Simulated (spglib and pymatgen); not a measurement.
```
CELL_PARAMETERS angstrom
      7.48976     0.00000     0.00000
      0.00000     9.27718     2.71290
      0.00000    -9.27718     2.71290
ATOMIC_POSITIONS crystal
  Rb 0.25000 0.54128 0.17566
  Rb 0.75000 0.17566 0.54128
  V  0.25000 0.49729 0.70941
  V  0.75000 0.70941 0.49729
  Cu 0.50000 0.61882 0.61882
  Cu 0.00000 0.61882 0.61882
  Cu 0.75000 0.20685 0.99875
  Cu 0.25000 0.99875 0.20685
  S  0.98956 0.94321 0.73163
  S  0.01044 0.73163 0.94321
  S  0.51044 0.94321 0.73163
  S  0.48956 0.73163 0.94321
  S  0.25000 0.36324 0.37718
  S  0.75000 0.37718 0.36324
  S  0.25000 0.16702 0.56782
  S  0.75000 0.56782 0.16702
```

Problem. Give the reciprocal lattice vectors (with 2π) and the volume of the Brillouin zone.

Solution. rows in 1/Å:
```
 0.8389   0.0000   0.0000
 0.0000   0.3386   1.1580
 0.0000  -0.3386   1.1580
```

Zone volume 0.6579 Å⁻³.

Problem. How many irreducible k-points remain of a Γ-centred 3×5×5 mesh, with time reversal?

Solution. 18 of 75.

Structure: Materials Project mp-15998, relaxed with DFT. (spglib and pymatgen; tolerance 0.01 Å.)
